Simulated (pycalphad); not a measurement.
Source of the numbers: pycalphad with the COST 507 light-alloy database (1999); pressure 1 atm. These are 1990s assessments: newer ones move some temperatures and phases.

Molar enthalpy of Al-1.23Sn-4.68Zn (at.%) in equilibrium (SER reference):

```csv
T (K),H (kJ/mol),phases
1100,34.64,LIQUID
1060,33.37,LIQUID
1020,32.11,LIQUID
980,30.84,LIQUID
940,29.57,LIQUID
900,24.31,LIQUID + FCC_A1
860,17.89,FCC_A1 + LIQUID
820,15.66,FCC_A1 + LIQUID
780,14.16,FCC_A1 + LIQUID
740,12.87,FCC_A1 + LIQUID
700,11.64,FCC_A1 + LIQUID
660,10.44,FCC_A1 + LIQUID
620,9.28,FCC_A1 + LIQUID
580,8.14,FCC_A1 + LIQUID
540,7.02,FCC_A1 + LIQUID
500,5.93,FCC_A1 + LIQUID
460,4.76,FCC_A1 + BCT_A5
420,3.51,FCC_A1 + HCP_ZN + BCT_A5
380,2.31,FCC_A1 + HCP_ZN + BCT_A5
```

Cooling from 940 K to 460 K, across the freezing range, releases 24.8 kJ/mol, or 830 J/g. The slope is 32 J/(mol K) in the liquid and 31 J/(mol K) just below the solidus, where it includes any heat of precipitation. Liquidus 909 K, solidus 475 K. Changes were sought between steps of 40 K, so a narrower field can be missed.

FCC_A1 is fcc; HCP_ZN is hcp (Zn); BCT_A5 is bct (Sn).
